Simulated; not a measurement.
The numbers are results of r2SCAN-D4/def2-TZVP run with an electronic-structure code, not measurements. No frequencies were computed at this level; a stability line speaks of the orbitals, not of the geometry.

Input for the program:
```yaml
crystal:
  periodic: [false, false, false]
  atoms:
    - { symbol: O, position_ang: [2.238849, -0.076501, 0.64083] }
    - { symbol: C, position_ang: [1.126565, -0.007349, 0.300688] }
    - { symbol: C, position_ang: [-0.081533, 0.127438, -0.162342] }
    - { symbol: O, position_ang: [-1.143108, -0.700619, 0.166238] }
    - { symbol: H, position_ang: [-0.24814, 0.906266, -0.898139] }
    - { symbol: H, position_ang: [-1.912228, -0.16046, 0.382135] }
basis:
  gaussian: { orbitals: def2-tzvp }
hamiltonian:
  xc: r2scan
  dispersion: d4
relax:
  max_steps: 150
```

Output:

```
WARN dft: RAYON_NUM_THREADS=2 ignored (pool sized by the plan → 2); use --threads N
Functional definition: r2SCAN
750 factors; their error is unknown
mean field evaluation 1: about -6192.3220 eV, gradient 5.7e1 eV
mean field evaluation 2: about -6186.5206 eV, gradient 8.0e1 eV
mean field evaluation 4: about -6198.0445 eV, gradient 2.5e0 eV
mean field evaluation 8: about -6198.0639 eV, gradient 2.0e-1 eV
mean field evaluation 16: about -6198.0482 eV, gradient 4.5e-4 eV
mean field -6198.04817955 eV, -227.7740694106 hartree, gradient 6.4e-5 eV, S^2 0.000000; 0 other end points of the search recorded, 0 dependent functions left out
reference -6198.04818752 eV, -227.7740697034 hartree; 15, 15 occupied and 121, 121 virtual orbitals, 750 factors
relax step   1: F+E_penalty+E_count = -6198.06641249 eV  Δ(F+E_penalty+E_count) = +0.000e0 eV  max|allowed force component| = 1.273e0 eV/Å  Δτ_max = 0.0000 Å  (30 SCF iters, accepted)
these checks for a lower state are left out or cut short: starts, cluster_reference, orbital_swaps, neighbouring_geometries, increment
750 factors; their error is unknown
mean field -6198.07305803 eV, -227.7749836779 hartree, gradient 1.2e-5 eV, S^2 0.000000; 0 other end points of the search recorded, 0 dependent functions left out
reference -6198.07306601 eV, -227.7749839711 hartree; 15, 15 occupied and 121, 121 virtual orbitals, 750 factors
relax step   2: F+E_penalty+E_count = -6198.09128961 eV  Δ(F+E_penalty+E_count) = -2.488e-2 eV  max|allowed force component| = 4.678e-1 eV/Å  Δτ_max = 0.0491 Å  (32 SCF iters, accepted)
these checks for a lower state are left out or cut short: starts, cluster_reference, orbital_swaps, neighbouring_geometries, increment
750 factors; their error is unknown
mean field evaluation 32: about -6198.0876 eV, gradient 2.1e-5 eV
mean field -6198.08757221 eV, -227.7755170642 hartree, gradient 2.2e-5 eV, S^2 0.000000; 0 other end points of the search recorded, 0 dependent functions left out
reference -6198.08758022 eV, -227.7755173583 hartree; 15, 15 occupied and 121, 121 virtual orbitals, 750 factors
relax step   3: F+E_penalty+E_count = -6198.10581761 eV  Δ(F+E_penalty+E_count) = -1.453e-2 eV  max|allowed force component| = 3.011e-1 eV/Å  Δτ_max = 0.0716 Å  (31 SCF iters, accepted)
these checks for a lower state are left out or cut short: starts, cluster_reference, orbital_swaps, neighbouring_geometries, increment
750 factors; their error is unknown
mean field -6198.09880632 eV, -227.7759299099 hartree, gradient 2.2e-5 eV, S^2 0.000000; 0 other end points of the search recorded, 0 dependent functions left out
reference -6198.09881431 eV, -227.7759302037 hartree; 15, 15 occupied and 121, 121 virtual orbitals, 750 factors
relax step   4: F+E_penalty+E_count = -6198.11708790 eV  Δ(F+E_penalty+E_count) = -1.127e-2 eV  max|allowed force component| = 2.867e-1 eV/Å  Δτ_max = 0.0730 Å  (31 SCF iters, accepted)
these checks for a lower state are left out or cut short: starts, cluster_reference, orbital_swaps, neighbouring_geometries, increment
750 factors; their error is unknown
mean field -6198.10413837 eV, -227.7761258593 hartree, gradient 1.5e-5 eV, S^2 0.000000; 0 other end points of the search recorded, 0 dependent functions left out
reference -6198.10414637 eV, -227.7761261533 hartree; 15, 15 occupied and 121, 121 virtual orbitals, 750 factors
relax step   5: F+E_penalty+E_count = -6198.12244072 eV  Δ(F+E_penalty+E_count) = -5.353e-3 eV  max|allowed force component| = 2.931e-1 eV/Å  Δτ_max = 0.0691 Å  (31 SCF iters, accepted)
these checks for a lower state are left out or cut short: starts, cluster_reference, orbital_swaps, neighbouring_geometries, increment
750 factors; their error is unknown
mean field -6198.10061472 eV, -227.7759963675 hartree, gradient 1.3e-5 eV, S^2 0.000000; 0 other end points of the search recorded, 0 dependent functions left out
reference -6198.10062270 eV, -227.7759966608 hartree; 15, 15 occupied and 121, 121 virtual orbitals, 750 factors
relax step   6: F+E_penalty+E_count = -6198.11891190 eV  Δ(F+E_penalty+E_count) = +3.529e-3 eV  max|allowed force component| = 4.245e-1 eV/Å  Δτ_max = 0.0132 Å  (32 SCF iters, rejected (line search))
these checks for a lower state are left out or cut short: starts, cluster_reference, orbital_swaps, neighbouring_geometries, increment
750 factors; their error is unknown
mean field -6198.10626872 eV, -227.7762041481 hartree, gradient 1.2e-5 eV, S^2 0.000000; 0 other end points of the search recorded, 0 dependent functions left out
reference -6198.10627671 eV, -227.7762044416 hartree; 15, 15 occupied and 121, 121 virtual orbitals, 750 factors
relax step   7: F+E_penalty+E_count = -6198.12456920 eV  Δ(F+E_penalty+E_count) = -2.128e-3 eV  max|allowed force component| = 9.197e-2 eV/Å  Δτ_max = 0.0064 Å  (34 SCF iters, accepted)
these checks for a lower state are left out or cut short: starts, cluster_reference, orbital_swaps, neighbouring_geometries, increment
750 factors; their error is unknown
mean field evaluation 64: about -6198.1074 eV, gradient 4.3e-1 eV
mean field -6198.10763768 eV, -227.7762544567 hartree, gradient 1.4e-5 eV, S^2 0.000000; 0 other end points of the search recorded, 0 dependent functions left out
reference -6198.10764567 eV, -227.7762547500 hartree; 15, 15 occupied and 121, 121 virtual orbitals, 750 factors
relax step   8: F+E_penalty+E_count = -6198.12594956 eV  Δ(F+E_penalty+E_count) = -1.380e-3 eV  max|allowed force component| = 2.851e-2 eV/Å  Δτ_max = 0.0342 Å  (31 SCF iters, accepted)
these checks for a lower state are left out or cut short: starts, cluster_reference, orbital_swaps, neighbouring_geometries, increment
750 factors; their error is unknown
mean field -6198.10779834 eV, -227.7762603607 hartree, gradient 2.6e-5 eV, S^2 0.000000; 0 other end points of the search recorded, 0 dependent functions left out
reference -6198.10780632 eV, -227.7762606540 hartree; 15, 15 occupied and 121, 121 virtual orbitals, 750 factors
relax step   9: F+E_penalty+E_count = -6198.12611569 eV  Δ(F+E_penalty+E_count) = -1.661e-4 eV  max|allowed force component| = 1.895e-2 eV/Å  Δτ_max = 0.0154 Å  (32 SCF iters, accepted)
these checks for a lower state are left out or cut short: starts, cluster_reference, orbital_swaps, neighbouring_geometries, increment
750 factors; their error is unknown
mean field -6198.10781692 eV, -227.7762610436 hartree, gradient 2.4e-5 eV, S^2 0.000000; 0 other end points of the search recorded, 0 dependent functions left out
reference -6198.10782491 eV, -227.7762613369 hartree; 15, 15 occupied and 121, 121 virtual orbitals, 750 factors
relax step  10: F+E_penalty+E_count = -6198.12613434 eV  Δ(F+E_penalty+E_count) = -1.866e-5 eV  max|allowed force component| = 4.127e-3 eV/Å  Δτ_max = 0.0026 Å  (34 SCF iters, accepted)
750 factors; their error is unknown
mean field evaluation 96: about -6198.1192 eV, gradient 8.8e-2 eV
mean field -6198.10781692 eV, -227.7762610436 hartree, gradient 2.4e-5 eV, S^2 0.000000; 1 other end points of the search recorded, 0 dependent functions left out
reference -6198.10782491 eV, -227.7762613369 hartree; 15, 15 occupied and 121, 121 virtual orbitals, 750 factors
Total energy: -6198.12614233 eV, -227.7769344897 hartree
Atom 0 at     2.129145    -0.136388     0.765608 Å, force     0.004127     0.000794     0.001809 eV/Å
Atom 1 at     1.077929     0.014468     0.289559 Å, force    -0.002712    -0.001037    -0.001264 eV/Å
Atom 2 at    -0.107425     0.191487    -0.263811 Å, force     0.000747     0.001607    -0.000717 eV/Å
Atom 3 at    -1.146495    -0.685314     0.035817 Å, force    -0.002218    -0.000400    -0.001582 eV/Å
Atom 4 at    -0.222496     0.940961    -1.038981 Å, force    -0.000592    -0.001439     0.001190 eV/Å
Atom 5 at    -1.750253    -0.236438     0.641218 Å, force     0.000647     0.000474     0.000564 eV/Å
Dipole moment:    -0.302698     0.300699     0.027696 e Å
```

Cost: roughly 30 core-seconds.
